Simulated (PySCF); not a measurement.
Gas-phase reaction: ZrCl4 + 4 BrCl → ZrBr4 + 4 Cl2

Method: PySCF energies (xtb for GFN2) plus ideal-gas RRHO corrections (1 bar). † marks an energy on the PBE0/def2-TZVP geometry and frequencies; other levels use their own. MP2 freezes the core. All species are closed-shell singlets. Zr: scalar-relativistic def2 core potential, no spin-orbit coupling. Br: all electrons, no relativistic terms. MP2 isn't extrapolated to the basis-set limit; its ΔH°(298 K) is 173.4 kJ in def2-SVP and 142.2 kJ in def2-TZVPP. The harmonic model lacks anharmonicity and excited electronic states, which grow with temperature; levels with a mode under 35 cm⁻¹ are left out. Soft modes under 120 cm⁻¹ make the harmonic entropy rough for ZrCl4, ZrBr4.

ΔH° and ΔS° at 298 K: GFN2-xTB 91 kJ, -23 J/K; MP2/def2-TZVPP† 142 kJ, -22 J/K; PBE0/def2-QZVP† 162 kJ, -22 J/K.

Problem. With the heat capacities included, give log10 K (1 bar) at 800, 1000, 1400, 1800, 2500 K from GFN2-xTB, MP2/def2-TZVPP†, PBE0/def2-QZVP†.

Solution. 
```
T (K)  GFN2-xTB  MP2/def2-TZVPP†  PBE0/def2-QZVP†
-----  --------  ---------------  ---------------
800        -7.2            -10.4            -11.7
1000       -6.0             -8.6             -9.6
1400       -4.6             -6.5             -7.2
1800       -3.9             -5.3             -5.8
2500       -3.1             -4.1             -4.5
```
